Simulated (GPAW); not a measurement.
## Fe2 Cr2 Fe2 110: parallel and opposed starts

Does Fe2 Cr2 Fe2 110 prefer parallel or opposed moments, or none?

Program: GPAW 26.7.0. Level of theory: PBE; plane waves with GPAW's PAW setups, scalar-relativistic. Results are calculated unless marked as measured.

## (1) Set-up

The cell holds 6 atoms: 4 Fe and 2 Cr. Its edges and angles: a = 2.498 Å, b = 2.498 Å, c = 22.100 Å, α = 90.0°, β = 90.0°, γ = 109.5°. ideal sites on the substrate's mesh, layer spacings from atomic volumes, unrelaxed, 12 A of vacuum. Vacuum lies along c.

## (2) Run 1 (ferro ++++)

Parallel moments need no larger cell; this start tests for a ferromagnetic state only.

The input, order1.py:

```python
import json
import numpy as np
from ase import Atoms
from ase.parallel import paropen, parprint
from gpaw import GPAW

atoms = Atoms(['Fe', 'Fe', 'Cr', 'Cr', 'Fe', 'Fe'],
    cell=[[1.442, -2.039296, 0.0],
         [1.442, 2.039296, 0.0],
         [0.0, 0.0, 22.099757]],
    scaled_positions=[[0.0, 0.0, 0.271496],
         [0.5, 0.5, 0.362282],
         [0.0, 0.0, 0.453838],
         [0.5, 0.5, 0.546162],
         [0.0, 0.0, 0.637718],
         [0.5, 0.5, 0.728504]],
    pbc=True,
    magmoms=[2.6, 2.6, 0.0, 0.0, 2.6, 2.6])
atoms.calc = GPAW(mode={'name': 'pw', 'ecut': 450},
    xc='PBE',
    kpts={'size': (20, 20, 1), 'gamma': True},
    occupations={'name': 'fermi-dirac', 'width': 0.05},
    convergence={'density': 1e-05, 'energy': 1e-05},
    maxiter=200,
    mixer={'name': 'pulay', 'beta': 0.03, 'nmaxold': 8, 'weight': 100},
    symmetry={'tolerance': 1e-4},
    txt='order1.txt')
e = atoms.get_potential_energy(force_consistent=True)
res = {'free_energy': e, 'energy_sigma0': atoms.get_potential_energy(), 'fermi_energy': atoms.calc.get_fermi_level()}
res['moments'] = atoms.get_magnetic_moments().tolist()
res['total'] = atoms.get_magnetic_moment()
parprint('site moments (muB):', np.round(res['moments'], 3))
parprint(f"total moment: {res['total']:.3f} muB")
parprint(f'free energy: {e:.6f} eV')
atoms.calc.write('order1.gpw')
with paropen('results.json', 'w') as f:
    json.dump(res, f)
```

On the command line:

```console
OMP_NUM_THREADS=1 mpirun -n 4 gpaw python order1.py > order1.log
```

Numbers of over 12 decimals in the logs are rounded to 6 here.

Output:

```text
site moments (muB): [ 2.62   2.21  -0.177 -0.177  2.21   2.62 ]
total moment: 9.284 muB
free energy: -52.795652 eV

--- order1.txt ---
Input parameters:
  mode=PW(ecut=450),
  convergence={'density': 1e-05, 'energy': 1e-05},
  kpts=MonkhorstPack(size=(20, 20, 1), gamma=True),
  maxiter=200,
  mixer=Pulay(name='pulay', nmaxold=8, beta=0.03, weight=100, sigma=0.015, g_ss=None),
  occupations=Occupations(name='fermi-dirac', width=0.05),
  symmetry=Symmetry(tolerance=0.0001),
  xc=XC(name='PBE')

Diagonalizing LCAO Hamiltonian
Converting LCAO to pw mode

          Fe

       Fe

          Cr

       Cr

          Fe

       Fe

Atoms  # Å, Bohr magnetons
|   | symbol |        x |        y |         z |    initial magnetic moments |
|---|--------|----------|----------|-----------|-----------------------------|
| 0 |     Fe | 0.000000 | 0.000000 |  5.999996 | ( 0.0000,  0.0000,  2.6000) |
| 1 |     Fe | 1.442000 | 0.000000 |  8.006344 | ( 0.0000,  0.0000,  2.6000) |
| 2 |     Cr | 0.000000 | 0.000000 | 10.029710 | ( 0.0000,  0.0000,  0.0000) |
| 3 |     Cr | 1.442000 | 0.000000 | 12.070047 | ( 0.0000,  0.0000,  0.0000) |
| 4 |     Fe | 0.000000 | 0.000000 | 14.093413 | ( 0.0000,  0.0000,  2.6000) |
| 5 |     Fe | 1.442000 | 0.000000 | 16.099761 | ( 0.0000,  0.0000,  2.6000) |

Unit cell  # Å
| periodic |        x |         y |         z |   lengths |     angles |
|----------|----------|-----------|-----------|-----------|------------|
|      yes | 1.442000 | -2.039296 |  0.000000 |  2.497617 |  90.000000 |
|      yes | 1.442000 |  2.039296 |  0.000000 |  2.497617 |  90.000000 |
|      yes | 0.000000 |  0.000000 | 22.099757 | 22.099757 | 109.471222 |

Number of symmetries: 4

BZ-sampling:
  Number of BZ points: 400
  Number of IBZ points: 111

  Monkhorst-Pack size: [20, 20, 1]
  Monkhorst-Pack shift: [0.025, 0.025, 0.0]

K-points  # in reciprocal-cell coordinates
|     |                                coordinates |     weight |
|-----|--------------------------------------------|------------|
|   0 | ( -0.00000000,  -0.00000000,   0.00000000) | 0.00250000 |
|   1 | (  0.05000000,  -0.05000000,   0.00000000) | 0.00500000 |
|   2 | (  0.05000000,  -0.00000000,   0.00000000) | 0.01000000 |
|   3 | (  0.05000000,   0.05000000,   0.00000000) | 0.00500000 |
|   4 | (  0.10000000,  -0.10000000,   0.00000000) | 0.00500000 |
|   5 | (  0.10000000,  -0.05000000,   0.00000000) | 0.01000000 |
|   6 | (  0.10000000,  -0.00000000,   0.00000000) | 0.01000000 |
|   7 | (  0.10000000,   0.05000000,   0.00000000) | 0.01000000 |
|   8 | (  0.10000000,   0.10000000,   0.00000000) | 0.00500000 |
|   9 | (  0.15000000,  -0.15000000,   0.00000000) | 0.00500000 |
| ... |                                            |            |
| 110 | (  0.50000000,   0.50000000,   0.00000000) | 0.00250000 |

Plane wave coefficients: 2856
Cutoff: 450.000000 eV

Spin-components: 2 (collinear spins)
Bands:           37
Projectors:      36
Spin-degeneracy: 1
Datatype:        complex128

Parallelization:
  kpt:    4
  domain: 1
  band:   1

Density:
  Valence electrons: 44.0
  Components: 2
  Grid points: [ 14  14 112]
  Charge: 0.0  # |e|

Potential:
  Grid points: [ 14  14 112]

species:
  Fe:
    name:    Iron
    Z:       26.0
    valence: 8
    core:    18
    charge:  0.0  # [|e|]
    compensation charges:
      type: gauss
      rc: 0.33  # [Å]
      lmax: 2
    cutoffs:
      filter: 2.06  # [Å]
      core: 2.67  # [Å]
    projectors
    | kind |    occ | energy [eV] | rcut [Å] |
    |------|--------|-------------|----------|
    |   4s |  2.000 |      -5.291 |    1.164 |
    |   4p |  0.000 |      -1.326 |    1.058 |
    |   3d |  6.000 |      -7.505 |    1.058 |
    |    s |        |      21.920 |    1.164 |
    |    p |        |      25.885 |    1.058 |
    |    d |        |      19.706 |    1.058 |

    Using partial waves for Fe as LCAO basis

  Cr:
    name:    Chromium
    Z:       24.0
    valence: 6
    core:    18
    charge:  0.0  # [|e|]
    compensation charges:
      type: gauss
      rc: 0.35  # [Å]
      lmax: 2
    cutoffs:
      filter: 2.14  # [Å]
      core: 3.04  # [Å]
    projectors
    | kind |    occ | energy [eV] | rcut [Å] |
    |------|--------|-------------|----------|
    |   4s |  1.000 |      -4.007 |    1.164 |
    |   4p |  0.000 |      -0.989 |    1.217 |
    |   3d |  5.000 |      -2.913 |    1.111 |
    |    s |        |      23.205 |    1.164 |
    |    p |        |      26.223 |    1.217 |
    |    d |        |      24.299 |    1.111 |

    Using partial waves for Cr as LCAO basis

Reference energy: -195642.573299  # eV

eigensolver:
  PPCG
  Converge bands: occupied
  niter=2

density mixing:
  Pulay-Mixer
  Linear mixing parameters: 0.03
  Old densities: 8
  Fourier metric: weight=100, sigma=0.015

occupation numbers:
  Fermi-Dirac:
    width: 0.0500  # eV

poisson solver:
  ecut: 3600.000000  # eV

xc functional:
  name: PBE with 2 nearest neighbor stencil

convergence criteria:
- Maximum integral of absolute [dens]ity change: 1e-05 electrons / valence electron
- Maximum [total energy] change in last 3 cyles: 1e-05 eV / valence electron
- Maximum integral of absolute [eigenst]ate change: 4e-08 eV^2 / valence electron
maximum number of iterations: 200

SCF iterations
|iter     |      energy | eigst |  dens |  magmom |
|---------|-------------|-------|-------|---------|
|iter:   1|       0s |  -61.281878 | +0.48 |       | +10.4235|
|iter:   2|      11s |  -57.640575 | -0.71 | -0.54 | +10.3528|
|iter:   3|      23s |  -56.250765 | -1.29 | -0.67 | +10.3567|
|iter:   4|      34s |  -55.275415 | -1.90 | -0.76 | +10.3247|
|iter:   5|      45s |  -53.289958 | -0.41 | -0.80 | +10.0670|
|iter:   6|      57s |  -52.817208 | -1.47 | -0.97 | +10.0727|
|iter:   7|      69s |  -53.549467 | -1.94 | -1.10 | +10.1288|
|iter:   8|      80s |  -53.470785 | -2.96 | -0.94 | +10.1202|
|iter:   9|      92s |  -52.730523 | -1.65 | -0.96 |  +9.9412|
|iter:  10|     104s |  -52.700668 | -2.83 | -1.19 |  +9.9307|
[... 35 iterations left out ...]
|iter:  46|     476s |  -52.772080c| -7.92c| -4.19 |  +9.2830|
|iter:  47|     486s |  -52.772080c| -7.47c| -4.28 |  +9.2835|
|iter:  48|     491s |  -52.772080c| -8.14c| -4.62 |  +9.2836|
|iter:  49|     496s |  -52.772080c| -8.33c| -4.70 |  +9.2837|
|iter:  50|     501s |  -52.772079c| -8.49c| -4.81 |  +9.2837|
|iter:  51|     507s |  -52.772079c| -8.99c| -4.91 |  +9.2837|
|iter:  52|     512s |  -52.772079c| -9.11c| -4.92 |  +9.2837|
|iter:  53|     517s |  -52.772079c| -9.24c| -4.93 |  +9.2837|
|iter:  54|     522s |  -52.772079c| -9.25c| -4.95 |  +9.2837|
|iter:  55|     528s |  -52.772079c| -9.49c| -5.01c|  +9.2837|

Converged in 55 steps
Energy contributions relative to reference atoms: (reference = -195642.573299)

Energy contributions:
  Kinetic:         -12.282932
  Coulomb:           3.080825
  Zero:              1.003123
  External:          0.000000
  Xc:              -44.549522
  Entropy:          -0.047146
  Spinorbit:         0.000000
  ----------------------------
  Free energy:     -52.795652
  Extrapolated:    -52.772079

dipole moment: (-21.232063, 0.000000, -0.000194)  # |e|*Ang

Total magnetic moment: (0.000000, 0.000000, 9.283670)

Local magnetic moments
|        x |        y |         z |
|----------|----------|-----------|
| 0.000000 | 0.000000 |  2.619874 |  # Fe   0
| 0.000000 | 0.000000 |  2.210152 |  # Fe   1
| 0.000000 | 0.000000 | -0.177371 |  # Cr   2
| 0.000000 | 0.000000 | -0.177379 |  # Cr   3
| 0.000000 | 0.000000 |  2.210152 |  # Fe   4
| 0.000000 | 0.000000 |  2.619874 |  # Fe   5

Fermi level: 3.545
Eigenvalues  # (at kpt = [-0.000, -0.000, 0.000])
| band index |      eig [eV] | occ [0-1] |      eig [eV] | occ [0-1] |
|------------|---------------|-----------|---------------|-----------|
|          0 |        -4.356 |     1.000 |        -4.282 |     1.000 |
|        ... |               |           |               |           |
|         17 |         2.005 |     1.000 |         3.296 |     0.993 |
|         18 |         2.182 |     1.000 |         3.482 |     0.777 |
|         19 |         2.266 |     1.000 |         3.669 |     0.076 |
|         20 |         2.266 |     1.000 |         4.143 |     0.000 |
|         21 |         2.284 |     1.000 |         4.161 |     0.000 |
|         22 |         2.327 |     1.000 |         4.326 |     0.000 |
|         23 |         2.351 |     1.000 |         4.370 |     0.000 |
|         24 |         2.353 |     1.000 |         4.502 |     0.000 |
|         25 |         2.390 |     1.000 |         4.641 |     0.000 |
|         26 |         2.688 |     1.000 |         4.808 |     0.000 |
|         27 |         2.830 |     1.000 |         4.846 |     0.000 |
|         28 |         2.883 |     1.000 |         4.891 |     0.000 |
|         29 |         3.429 |     0.909 |         5.012 |     0.000 |
|         30 |         3.948 |     0.000 |         5.023 |     0.000 |
|         31 |         4.054 |     0.000 |         5.103 |     0.000 |
|        ... |               |           |               |           |
|         36 |         5.510 |     0.000 |         5.883 |     0.000 |

No gap
No difference between direct/indirect transitions
```

It took 9.1 min on 4 MPI ranks of Arm Neoverse V1, shared host; peak memory 1.2 GiB; 36 min of CPU time.

Spin moment in the augmentation sphere by atom:

```
atom  spin moment in the augmentation sphere (μB)
 Fe1                                         2.62
 Fe2                                         2.21
 Cr3                                        -0.18
 Cr4                                        -0.18
 Fe5                                         2.21
 Fe6                                         2.62
```

Read from the output:

| Quantity | Value |
| --- | --- |
| magnetization | 9.284 μB |
| final state | ferromagnetic |

After 55 cycles the largest moment stands at 2.62 μB.

## (3) Run 2 (antiferro ++--)

Another pattern of signs weighs the neighbour shells otherwise.

order2.py is the script of step 2 with these lines changed:

```diff
@@ -17,3 +17,3 @@
     pbc=True,
-    magmoms=[2.6, 2.6, 0.0, 0.0, 2.6, 2.6])
+    magmoms=[2.6, 2.6, 0.0, 0.0, -2.6, -2.6])
 atoms.calc = GPAW(mode={'name': 'pw', 'ecut': 450},
@@ -26,3 +26,3 @@
     symmetry={'tolerance': 1e-4},
-    txt='order1.txt')
+    txt='order2.txt')
 e = atoms.get_potential_energy(force_consistent=True)
@@ -34,3 +34,3 @@
 parprint(f'free energy: {e:.6f} eV')
-atoms.calc.write('order1.gpw')
+atoms.calc.write('order2.gpw')
 with paropen('results.json', 'w') as f:
```

On the command line:

```console
OMP_NUM_THREADS=1 mpirun -n 4 gpaw python order2.py > order2.log
```

Output:

```text
site moments (muB): [ 2.616  2.202 -0.26   0.26  -2.202 -2.616]
total moment: -0.000 muB
free energy: -52.813235 eV

--- order2.txt ---
Input parameters:
  mode=PW(ecut=450),
  convergence={'density': 1e-05, 'energy': 1e-05},
  kpts=MonkhorstPack(size=(20, 20, 1), gamma=True),
  maxiter=200,
  mixer=Pulay(name='pulay', nmaxold=8, beta=0.03, weight=100, sigma=0.015, g_ss=None),
  occupations=Occupations(name='fermi-dirac', width=0.05),
  symmetry=Symmetry(tolerance=0.0001),
  xc=XC(name='PBE')

Diagonalizing LCAO Hamiltonian
Converting LCAO to pw mode

          Fe

       Fe

          Cr

       Cr

          Fe

       Fe

Atoms  # Å, Bohr magnetons
|   | symbol |        x |        y |         z |    initial magnetic moments |
|---|--------|----------|----------|-----------|-----------------------------|
| 0 |     Fe | 0.000000 | 0.000000 |  5.999996 | ( 0.0000,  0.0000,  2.6000) |
| 1 |     Fe | 1.442000 | 0.000000 |  8.006344 | ( 0.0000,  0.0000,  2.6000) |
| 2 |     Cr | 0.000000 | 0.000000 | 10.029710 | ( 0.0000,  0.0000,  0.0000) |
| 3 |     Cr | 1.442000 | 0.000000 | 12.070047 | ( 0.0000,  0.0000,  0.0000) |
| 4 |     Fe | 0.000000 | 0.000000 | 14.093413 | ( 0.0000,  0.0000, -2.6000) |
| 5 |     Fe | 1.442000 | 0.000000 | 16.099761 | ( 0.0000,  0.0000, -2.6000) |

Unit cell  # Å
| periodic |        x |         y |         z |   lengths |     angles |
|----------|----------|-----------|-----------|-----------|------------|
|      yes | 1.442000 | -2.039296 |  0.000000 |  2.497617 |  90.000000 |
|      yes | 1.442000 |  2.039296 |  0.000000 |  2.497617 |  90.000000 |
|      yes | 0.000000 |  0.000000 | 22.099757 | 22.099757 | 109.471222 |

Number of symmetries: 4

BZ-sampling:
  Number of BZ points: 400
  Number of IBZ points: 111

  Monkhorst-Pack size: [20, 20, 1]
  Monkhorst-Pack shift: [0.025, 0.025, 0.0]

Plane wave coefficients: 2856
Cutoff: 450.000000 eV

Spin-components: 2 (collinear spins)
Bands:           31
Projectors:      36
Spin-degeneracy: 1
Datatype:        complex128

Parallelization:
  kpt:    4
  domain: 1
  band:   1

Density:
  Valence electrons: 44.0
  Components: 2
  Grid points: [ 14  14 112]
  Charge: 0.0  # |e|

Potential:
  Grid points: [ 14  14 112]

[... setups left out ...]
Reference energy: -195642.573299  # eV

eigensolver:
  PPCG
  Converge bands: occupied
  niter=2

density mixing:
  Pulay-Mixer
  Linear mixing parameters: 0.03
  Old densities: 8
  Fourier metric: weight=100, sigma=0.015

occupation numbers:
  Fermi-Dirac:
    width: 0.0500  # eV

poisson solver:
  ecut: 3600.000000  # eV

xc functional:
  name: PBE with 2 nearest neighbor stencil

convergence criteria:
- Maximum integral of absolute [dens]ity change: 1e-05 electrons / valence electron
- Maximum [total energy] change in last 3 cyles: 1e-05 eV / valence electron
- Maximum integral of absolute [eigenst]ate change: 4e-08 eV^2 / valence electron
maximum number of iterations: 200

SCF iterations
|iter     |      energy | eigst |  dens |  magmom |
|---------|-------------|-------|-------|---------|
|iter:   1|       0s |  -61.295646 | +0.51 |       |  +0.0000|
|iter:   2|       9s |  -57.558636 | -0.27 | -0.54 |  -0.0000|
|iter:   3|      19s |  -56.202229 | -0.79 | -0.67 |  +0.0000|
|iter:   4|      28s |  -55.233979 | -1.54 | -0.75 |  -0.0000|
|iter:   5|      38s |  -52.978504 | -0.21 | -0.80 |  +0.0000|
|iter:   6|      47s |  -52.633424 | -1.50 | -1.06 |  -0.0000|
|iter:   7|      57s |  -53.258925 | -1.34 | -1.20 |  -0.0000|
|iter:   8|      66s |  -52.617587 | -1.14 | -0.99 |  -0.0000|
|iter:   9|      76s |  -52.627482 | -2.39 | -1.31 |  -0.0000|
|iter:  10|      85s |  -52.617487 | -2.99 | -1.31 |  -0.0000|
[... 45 iterations left out ...]
|iter:  56|     465s |  -52.790142c| -7.90c| -4.45 |  +0.0000|
|iter:  57|     469s |  -52.790143c| -7.75c| -4.52 |  +0.0000|
|iter:  58|     474s |  -52.790143c| -7.67c| -4.58 |  +0.0000|
|iter:  59|     478s |  -52.790143c| -7.93c| -4.70 |  +0.0000|
|iter:  60|     482s |  -52.790143c| -8.12c| -4.73 |  +0.0000|
|iter:  61|     486s |  -52.790143c| -8.26c| -4.75 |  -0.0000|
|iter:  62|     490s |  -52.790143c| -8.41c| -4.78 |  -0.0000|
|iter:  63|     494s |  -52.790143c| -8.13c| -4.80 |  -0.0000|
|iter:  64|     498s |  -52.790143c| -8.26c| -4.99 |  -0.0000|
|iter:  65|     502s |  -52.790143c| -8.59c| -5.09c|  -0.0000|

Converged in 65 steps
Energy contributions relative to reference atoms: (reference = -195642.573299)

Energy contributions:
  Kinetic:         -12.148109
  Coulomb:           2.996160
  Zero:              1.004189
  External:          0.000000
  Xc:              -44.619293
  Entropy:          -0.046183
  Spinorbit:         0.000000
  ----------------------------
  Free energy:     -52.813235
  Extrapolated:    -52.790143

dipole moment: (-21.229931, 0.000000, -0.000195)  # |e|*Ang

Total magnetic moment: (0.000000, 0.000000, -0.000000)

Local magnetic moments
|        x |        y |         z |
|----------|----------|-----------|
| 0.000000 | 0.000000 |  2.616270 |  # Fe   0
| 0.000000 | 0.000000 |  2.202455 |  # Fe   1
| 0.000000 | 0.000000 | -0.260031 |  # Cr   2
| 0.000000 | 0.000000 |  0.260031 |  # Cr   3
| 0.000000 | 0.000000 | -2.202456 |  # Fe   4
| 0.000000 | 0.000000 | -2.616269 |  # Fe   5

Fermi level: 3.568
Eigenvalues  # (at kpt = [-0.000, -0.000, 0.000])
| band index |      eig [eV] | occ [0-1] |      eig [eV] | occ [0-1] |
|------------|---------------|-----------|---------------|-----------|
|          0 |        -4.329 |     1.000 |        -4.329 |     1.000 |
|        ... |               |           |               |           |
|         16 |         2.353 |     1.000 |         2.353 |     1.000 |
|         17 |         2.468 |     1.000 |         2.468 |     1.000 |
|         18 |         2.664 |     1.000 |         2.664 |     1.000 |
|         19 |         2.725 |     1.000 |         2.725 |     1.000 |
|         20 |         2.922 |     1.000 |         2.922 |     1.000 |
|         21 |         3.013 |     1.000 |         3.013 |     1.000 |
|         22 |         3.143 |     1.000 |         3.143 |     1.000 |
|         23 |         3.213 |     0.999 |         3.213 |     0.999 |
|         24 |         3.578 |     0.452 |         3.578 |     0.452 |
|         25 |         4.097 |     0.000 |         4.097 |     0.000 |
|         26 |         4.112 |     0.000 |         4.112 |     0.000 |
|         27 |         4.344 |     0.000 |         4.344 |     0.000 |
|         28 |         4.496 |     0.000 |         4.496 |     0.000 |
|         29 |         4.544 |     0.000 |         4.544 |     0.000 |
|         30 |         4.828 |     0.000 |         4.828 |     0.000 |

No gap
No difference between direct/indirect transitions
```

Elapsed: 8.7 min, on 4 MPI ranks; peak memory 1.2 GiB.

Spin moment in the augmentation sphere by atom:

```
atom  spin moment in the augmentation sphere (μB)
 Fe1                                         2.62
 Fe2                                         2.20
 Cr3                                        -0.26
 Cr4                                         0.26
 Fe5                                        -2.20
 Fe6                                        -2.62
```

Read from the output:

```yaml
magnetization: 0 μB
final_state: antiferromagnetic
```

It lies 4.40 meV a seeded atom under the first start, and its largest moment is 2.62 μB against 2.62 μB.

## (4) Energies of the orders

These are free energies at a smearing of 0.05 eV, so its entropy term is in the differences. They are divided by the number of seeded atoms, so that cells of unlike size compare.

Orders:

```
         start        final state  typed order kept  energy over the lowest (meV a seeded atom)  largest site moment (μB)  net moment (μB a primitive cell)  mesh matched  CPU time (s)
    ferro ++++      ferromagnetic               yes                                       4.396                      2.62                             9.284           yes          2186
antiferro ++--  antiferromagnetic               yes                                           0                     2.616                                 0           yes          2078
```

## (5) Summary of results

```yaml
lowest_state_found: antiferromagnetic (typed antiferro ++--)
largest_site_moment: 2.62 μB
next_state: ferromagnetic, 4.40 meV a seeded atom higher
```

The lowest state found is antiferromagnetic, reached from the start antiferro ++--, with moments up to 2.62 μB. The two lowest states lie so close that the mesh, the functional or spin–orbit coupling could swap them. This is the lowest of 2 finished starts, no proof of the ground state.

[Logs and program files are shortened in this print: banners, set-up blocks, solver, clock and traceback lines can be left out without a mark of their own.]

[Logs are printed without paths, hosts, clocks, repeated set-up lines and the standing remarks that a program may print on its own settings, such as how far it seeks lower states.]

[Hosts, paths, dates, database ids (printed as entryN), source tags and the programs' standing remarks are cut or masked in the printed files.]

[Where a cell is said to come from a database of computed structures, the database is the Materials Project.]
